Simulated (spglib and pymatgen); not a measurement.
Space group P6₃/mmc (No. 194); a = b = 4.608 Å, c = 7.419 Å, α = β = 90.00°, γ = 120.00°

| atom | site | symmetry | x | y | z |
|---|---|---|---|---|---|
| Dy | 2a | -3m. | 0.0000 | 0.0000 | 0.0000 |
| Cu | 2d | -6m2 | 0.6667 | 0.3333 | 0.2500 |
| Pb | 2c | -6m2 | 0.3333 | 0.6667 | 0.2500 |

How many optical modes are there at Γ, of which symmetry, and which show in IR and Raman spectra?

Point group 6/mmm, 6 atoms in the primitive cell, 18 modes. Γ = 2B1g + 2E2g + 3A2u + B2u + 3E1u + E2u. Acoustic: A2u + E1u. IR active: 2A2u + 2E1u. Raman active: 2E2g. Silent: 2B1g + B2u + E2u. (Labels as in phonopy's character tables, standard setting.)

Coordinates from mp-1077175 of the Materials Project (computed, not measured). Worked out with spglib and pymatgen to 0.01 Å.
